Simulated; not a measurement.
Subject: the formation energy of ScCo (CsCl type, Pm-3m) from the elements. Reaction: Sc (hcp) + Co (hcp) → ScCo (CsCl type). Negative: the products are lower in energy. The value is per atom of the solid.

ScCo (CsCl type, Pm-3m), 2 atoms in the cell; this is a cell whose start was taken from, or built on, an entry of a structure database, and that this text hasn't matched to a measured one; spin state with PBE: net moment 0.1 μB a cell, k-point mesh 16×16×16 on the run's own vectors.
```
CoSc
1.0
    3.12015     0.00000     0.00000
    0.00000     3.12015     0.00000
    0.00000     0.00000     3.12015
Sc Co
1 1
Direct
  0.50000   0.50000   0.50000
  0.00000   0.00000   0.00000
```

Sc (hcp, P6₃/mmc), 2 atoms in the cell, k-point mesh 24×24×12 on the run's own vectors. Conventional cell: a = b = 3.3178 Å, c = 5.1848 Å, α = β = 90.00°, γ = 120.00°.

Co (hcp, P6₃/mmc), 2 atoms in the cell; spin state with PBE: parallel moments, net moment 3.2 μB a cell, k-point mesh 30×30×16 on the run's own vectors. Conventional cell: a = b = 2.4934 Å, c = 4.0370 Å, α = β = 90.00°, γ = 120.00°.

Plane-wave PAW calculations with the program, its PAW set soft_1, cutoff 420 eV. The structures are at rest with PBE. Neutral cells; Fermi-Dirac smearing of at most 0.10 eV in the solids, energies taken to zero width. A dispersion term (D3(BJ), or D4 for r2SCAN) was computed beside these levels and is taken off wherever the name lacks it. Space groups of crystals are read within 0.01 Å. No zero-point or thermal terms. Spin states are those reached from the starting moments, not proven ground states. Small moments in a metal shrink under a smearing of 0.1 eV, so the spin state is less sure. Where moments are parallel, another order may lie lower.

Task: What value does PBE give?

Result: -0.36 eV/atom, for Sc (hcp) + Co (hcp) → ScCo (CsCl type).
